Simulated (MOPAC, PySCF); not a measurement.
The scaffold SiH2(OH)-X carries different groups X. Gas-phase values, no solvent. One relaxed conformer stands for each flexible species; it need not be the lowest. Strings in code marks are SMILES.

Quantity: vertical ionisation energy (energy after one electron is removed minus that of the parent at the parent's geometry), in eV.

Level 1: PBE-D3(BJ)/def2-TZVP // PBE0-D4/def2-TZVP (PySCF)
Level 2: PBE/6-31G* // PBE0-D4/def2-TZVP (PySCF)
Level 3: minus the HOMO energy of PBE0-D4/def2-TZVP (PySCF)
Level 4: minus the HOMO energy of PM7 // PBE0-D4/def2-TZVP (MOPAC)

```tsv
species	level 2	level 3	level 4
`CC[SiH2]O` (C–C–Si–O torsion 178°, C–Si–O–H torsion 71°)	9.55	8.05	10.75
`CO[SiH2]O` (C–O–Si–O torsion -164°, O–Si–O–H torsion 56°)	9.71	8.15	10.80
`O[SiH2]F` (H–O–Si–F torsion 72°)	11.23	9.33	12.42
```

Question: What does level 1 give for each, and how far do the other levels lie from it on average?

Answer: 
- `CC[SiH2]O` (C–C–Si–O torsion 178°, C–Si–O–H torsion 71°): 9.72
- `CO[SiH2]O` (C–O–Si–O torsion -164°, O–Si–O–H torsion 56°): 9.89
- `O[SiH2]F` (H–O–Si–F torsion 72°): 11.41
Mean absolute difference from level 1, which has limits of its own, over these rows (drawn at random from the members that have all these levels): level 2 0.179 eV, level 3 1.83 eV, level 4 0.98 eV.
